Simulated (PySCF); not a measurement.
Metal–ligand bonds in Cd(F)1–Y. All species are isolated molecules in the gas phase. One relaxed conformer stands for each flexible species; it need not be the lowest. Multiplicities are imposed; where one is given, others were not computed. Strings in code marks are SMILES.

The HOMO–LUMO gap from two functionals at the same geometries (BP86-D3(BJ)/def2-SVP), both in PySCF: PBE-D3(BJ)/def2-TZVP and B3LYP-D3(BJ)/def2-TZVP. B3LYP has the VWN-RPA correlation part, as in Gaussian. 

```csv
species,PBE-D3(BJ)/def2-TZVP (eV),B3LYP-D3(BJ)/def2-TZVP (eV)
Y = Cl,4.38,6.09
Y = F,4.74,6.95
Y = Br ([Cd(F)(Br)]),4.06,5.63
Y = OH ([Cd(F)(OH)]),3.94,5.90
Y = CH3 ([Cd(F)(CH3)]),5.65,7.07
Y = OCH3 ([Cd(F)(OCH3)]),3.20,5.07
```

Over these rows, drawn at random from the members with no instability flagged (it was tested for open shells, ions and some series alone), PBE minus B3LYP-D3(BJ): mean -1.79 eV, from -2.22 eV to -1.43 eV.
